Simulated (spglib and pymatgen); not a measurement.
Space group Fm-3m (No. 225); a = b = c = 9.825 Å, α = β = γ = 90.00°

| atom | site | symmetry | x | y | z |
|---|---|---|---|---|---|
| K | 8c | -43m | 0.2500 | 0.2500 | 0.2500 |
| Tc | 4a | m-3m | 0.0000 | 0.0000 | 0.0000 |
| Cl | 24e | 4m.m | 0.0000 | 0.0000 | 0.2402 |

Q: Decompose the zone-centre vibrations into irreducible representations and say which are IR or Raman active.

A: Point group m-3m, 9 atoms in the primitive cell, 27 modes. Γ = A1g + Eg + T1g + 2T2g + 4T1u + T2u. Acoustic: T1u. IR active: 3T1u. Raman active: A1g + Eg + 2T2g. Silent: T1g + T2u. (Labels as in phonopy's character tables, standard setting.)

The structure is the DFT-relaxed one (GGA, GGA+U or r2SCAN) of Materials Project entry mp-27632. By spglib and pymatgen, symprec 0.01 Å.
